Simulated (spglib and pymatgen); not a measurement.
**Ho₂(B₂Rh₃)₃: a form to analyse**

Space group P6/mmm (No. 191); a = b = 5.559 Å, c = 8.525 Å, α = β = 90.00°, γ = 120.00°

```tsv
atom	site	symmetry	x	y	z
Ho	2e	6mm	0.0000	0.0000	0.2946
B	2c	-6m2	0.3333	0.6667	0.0000
B	4h	3m.	0.3333	0.6667	0.3324
Rh	6i	2mm	0.5000	0.5000	0.1643
Rh	3g	mmm	0.5000	0.5000	0.5000
```

Compute the powder pattern for Mo Kα radiation (λ = 0.71073 Å).

Simulated powder pattern, Mo Kα, λ = 0.71073 Å (kinematic, ideal powder, no thermal factors, no anomalous dispersion; the 30 strongest lines at most, above 1 %, up to 2θ = 45°):

```csv
2θ (°),I/Imax (%),hkl
4.78,2.6,(0001)
9.56,5.7,(0002)
9.73,4.2,(1 0 -1 1)
12.79,20,(1 0 -1 2)
14.37,14,(0003)
16.70,38,(1 0 -1 3)
16.98,100,(2 0 -2 0)
17.56,9.3,(1 1 -2 2)
19.52,6.0,(2 0 -2 2)
20.61,27,(1 1 -2 3)
22.31,30,(2 0 -2 3)
24.52,7.5,(2 1 -3 2)
25.55,4.0,(1 0 -1 5)
26.82,20,(2 1 -3 3)
27.38,2.7,(3 0 -3 2)
28.31,3.0,(1 1 -2 5)
28.97,4.6,(0006)
29.47,9.3,(3 0 -3 3)
29.60,3.5,(2 0 -2 5)
29.63,22,(2 2 -4 0)
32.39,3.2,(3 1 -4 2)
33.08,7.3,(2 2 -4 3)
33.19,3.6,(2 1 -3 5)
33.77,15,(2 0 -2 6)
34.20,9.4,(3 1 -4 3)
34.35,12,(4 0 -4 0)
37.41,5.8,(4 0 -4 3)
40.39,5.4,(3 2 -5 3)
41.92,8.2,(2 2 -4 6)
42.28,5.7,(4 1 -5 3)
```

The structure is the DFT-relaxed one (GGA, GGA+U or r2SCAN) of Materials Project entry mp-1224217. Worked out with spglib and pymatgen to 0.01 Å.
